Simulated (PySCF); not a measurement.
Gas-phase reaction: 2 SnF3 + 6 H + SnO2 ⇌ 3 SnH2F2 + O2

Computed with PySCF and rigid-rotor harmonic-oscillator thermochemistry at 1 bar. † marks an energy on the PBE0/def2-TZVP geometry and frequencies. CCSD(T) freezes the core. Open shells (unrestricted): SnF3 (multiplicity 2), H (multiplicity 2), O2 (multiplicity 3); the rest are closed-shell singlets. Sn: scalar-relativistic def2 core potential, no spin-orbit coupling. SnF3, SnO2, SnH2F2: computed as isolated molecules; such fragments, hydroxides, amides, oligomers or adducts are transient or little studied in the gas. CCSD(T) isn't extrapolated to the basis-set limit; its ΔH°(298 K) is -1422.9 kJ in def2-SVP and -1395.2 kJ in def2-TZVPP. The harmonic model lacks anharmonicity and excited electronic states, which grow with temperature; levels with a mode under 35 cm⁻¹ are left out. Warning, large T1 diagnostic: SnO2 (CCSD(T)/def2-TZVPP†).

ΔH° and ΔS° at 298 K: BLYP/def2-TZVP† -1287 kJ, -495 J/K; CCSD(T)/def2-TZVPP† -1395 kJ, -495 J/K; PBE0/def2-QZVP† -1364 kJ, -495 J/K; PBE0/def2-SVP† -1440 kJ, -495 J/K; r2SCAN/def2-TZVP† -1355 kJ, -495 J/K.

With the heat capacities included, give log10 K (1 bar) at 500, 600, 1600, 2000, 2500 K from BLYP/def2-TZVP†, CCSD(T)/def2-TZVPP†, PBE0/def2-QZVP†, PBE0/def2-SVP†, r2SCAN/def2-TZVP†.


```json
[
 {"T (K)": "500", "BLYP/def2-TZVP†": "108.2", "CCSD(T)/def2-TZVPP†": "119.5", "PBE0/def2-QZVP†": "116.3", "PBE0/def2-SVP†": "124.2", "r2SCAN/def2-TZVP†": "115.3"},
 {"T (K)": "600", "BLYP/def2-TZVP†": "85.5", "CCSD(T)/def2-TZVPP†": "94.9", "PBE0/def2-QZVP†": "92.2", "PBE0/def2-SVP†": "98.8", "r2SCAN/def2-TZVP†": "91.4"},
 {"T (K)": "1600", "BLYP/def2-TZVP†": "13.9", "CCSD(T)/def2-TZVPP†": "17.4", "PBE0/def2-QZVP†": "16.4", "PBE0/def2-SVP†": "18.9", "r2SCAN/def2-TZVP†": "16.1"},
 {"T (K)": "2000", "BLYP/def2-TZVP†": "5.2", "CCSD(T)/def2-TZVPP†": "8.0", "PBE0/def2-QZVP†": "7.2", "PBE0/def2-SVP†": "9.2", "r2SCAN/def2-TZVP†": "7.0"},
 {"T (K)": "2500", "BLYP/def2-TZVP†": "-1.7", "CCSD(T)/def2-TZVPP†": "0.5", "PBE0/def2-QZVP†": "-0.1", "PBE0/def2-SVP†": "1.5", "r2SCAN/def2-TZVP†": "-0.3"}
]
```
